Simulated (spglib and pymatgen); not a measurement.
The cell below is in an arbitrary setting: basis, origin, orientation and order of atoms are not standard.

```cif
data_Co4O12Tm4
_chemical_formula_sum 'Co4 O12 Tm4'
_space_group_name_H-M_alt 'P 1'
_space_group_IT_number 1
_cell_length_a 10.63731
_cell_length_b 8.97565
_cell_length_c 7.36092
_cell_angle_alpha 34.905
_cell_angle_beta 46.212
_cell_angle_gamma 32.457
loop_
_space_group_symop_operation_xyz
  'x, y, z'
loop_
_atom_site_label
_atom_site_type_symbol
_atom_site_fract_x
_atom_site_fract_y
_atom_site_fract_z
_atom_site_occupancy
Co1 Co 0.71098 0.39609 0.28065 1
Co2 Co 0.21098 0.39609 0.28065 1
Co3 Co 0.71098 0.39609 0.78065 1
Co4 Co 0.21098 0.39609 0.78065 1
O1 O 0.53134 0.27110 0.14111 1
O2 O 0.39062 0.91182 0.52945 1
O3 O 0.03134 0.88036 0.42019 1
O4 O 0.17515 0.31627 0.64630 1
O5 O 0.53134 0.27110 0.52945 1
O6 O 0.24681 0.47591 0.91500 1
O7 O 0.03134 0.88036 0.03185 1
O8 O 0.39062 0.91182 0.14111 1
O9 O 0.74681 0.24461 0.64630 1
O10 O 0.67515 0.54757 0.91500 1
O11 O 0.89062 0.52108 0.42019 1
O12 O 0.89062 0.52108 0.03185 1
Tm1 Tm 0.80034 0.83162 0.50576 1
Tm2 Tm 0.62162 0.96056 0.05554 1
Tm3 Tm 0.30034 0.78184 0.05554 1
Tm4 Tm 0.12162 0.01034 0.50576 1
```

### Question
What is the symmetry of this crystal? Give space group, standard cell and sites.

### Answer
Orthorhombic, point group mmm, Pearson symbol oP20; the primitive cell holds 20 atoms. Sites, in one of the equivalent choices of origin:

Space group Pnma (No. 62); a = 5.7088 Å, b = 7.3609 Å, c = 5.1361 Å, α = 90.00°, β = 90.00°, γ = 90.00°

```
atom  site  symmetry       x       y       z
----  ----  --------  ------  ------  ------
Tm      4c       .m.  0.0894  0.2500  0.9751
Co      4b        -1  0.0000  0.0000  0.5000
O       4c       .m.  0.4642  0.2500  0.1157
O       8d         1  0.1796  0.5558  0.1954
```

Coordinates from mp-561954 of the Materials Project (computed, not measured). Analysis: spglib and pymatgen, 0.01 Å.
